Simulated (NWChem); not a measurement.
```csv
,SMILES,formula,geometry optimised at
A,C[O][Cd][F],CH3CdFO,PBE0/def2-SVP
B,COB(Cl)[SiH3],CH6BClOSi,PBE-D3(BJ)/def2-SVP
C,[CH3][Hf]([CH3])=[S],C2H6HfS,PBE0/def2-SVP
D,FC(=C=C(F)F)F,C3F4,PBE-D3(BJ)/def2-SVP
```

Rank by dipole moment, lowest first, as NWChem gives it at B3LYP/def2-SVP; def2 core potentials past Kr. Flexible species stand in one conformer each, which need not be the lowest.

D (0.00 D), A (1.76 D), B (2.45 D), C (5.82 D)
